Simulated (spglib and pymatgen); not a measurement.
# Gd₂CBr: one structure

A powder of Gd2CBr is hexagonal.

Simulated powder pattern, Cu Kα, λ = 1.54184 Å (kinematic, ideal powder, no thermal factors, no anomalous dispersion; the 18 strongest lines at most, above 1 %, up to 2θ = 90°):

```tsv
2θ (°)	I/Imax (%)
12.40	5.6
24.96	3.2
27.57	25
28.28	7.0
33.50	100
37.53	3.0
37.82	15
47.44	13
48.75	25
53.09	3.8
56.92	3.4
60.44	18
63.30	19
65.56	13
70.38	4.0
78.16	2.7
81.22	16
85.81	6.3
```

Problem. Index the lines and give the lattice centring and cell parameters.

Solution. Centring P, a = b = 3.7359 Å, c = 14.2721 Å, α = β = 90.00°, γ = 120.00°. Lines: 12.40° (0002), 24.96° (0004), 27.57° (1 0 -1 0), 28.28° (1 0 -1 1), 33.50° (1 0 -1 3), 37.53° (1 0 -1 4), 37.82° (0006), 47.44° (1 0 -1 6), 48.75° (1 1 -2 0), 53.09° (1 0 -1 7), 56.92° (2 0 -2 0), 60.44° (2 0 -2 3), 63.30° (1 1 -2 6), 65.56° (1 0 -1 9), 70.38° (2 0 -2 6), 78.16° (2 1 -3 0), 81.22° (2 1 -3 3), 85.81° (2 0 -2 9). The structure behind the pattern has space group P6₃/mmc (No. 194); the lines alone need not fix it.

Structure: Materials Project mp-28522, relaxed with DFT. Analysis: spglib and pymatgen, 0.01 Å.
